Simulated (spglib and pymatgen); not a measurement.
Simulated powder pattern, Cu Kα1, λ = 1.54056 Å (kinematic, ideal powder, no thermal factors, no anomalous dispersion; the 14 strongest lines at most, above 1 %, up to 2θ = 90°):

| 2θ (°) | I/Imax (%) |
|---|---|
| 30.36 | 100 |
| 32.88 | 57 |
| 33.01 | 57 |
| 37.58 | 32 |
| 39.59 | 34 |
| 43.25 | 22 |
| 50.78 | 13 |
| 55.47 | 27 |
| 58.62 | 18 |
| 58.95 | 9.5 |
| 60.40 | 23 |
| 63.39 | 21 |
| 71.37 | 9.1 |
| 75.87 | 9.2 |

Task: Pick the candidate that matches the pattern.
A. Ho(FeB)2, I4/mmm (No. 139), a = b = 3.4580 Å, c = 9.6378 Å, α = β = γ = 90.00°
B. Ho6CoBi2, P-62m (No. 189), a = b = 8.3622 Å, c = 4.0761 Å, α = β = 90.00°, γ = 120.00°
C. Ho2BiO2, I4/mmm (No. 139), a = b = 3.8398 Å, c = 13.3948 Å, α = β = γ = 90.00°
D. Ho6FeBi2, P-62m (No. 189), a = b = 8.2835 Å, c = 4.1799 Å, α = β = 90.00°, γ = 120.00°

Result: D, Ho6FeBi2, P-62m (No. 189), a = b = 8.2835 Å, c = 4.1799 Å, α = β = 90.00°, γ = 120.00°

Other candidates: Ho2BiO2, DFT-relaxed, Materials Project mp-1067937; Ho(FeB)2, DFT-relaxed, Materials Project mp-571500; Ho6CoBi2, DFT-relaxed, Materials Project mp-30922.

The structure is the DFT-relaxed one (GGA, GGA+U or r2SCAN) of Materials Project entry mp-30328. Worked out with spglib and pymatgen to 0.01 Å.
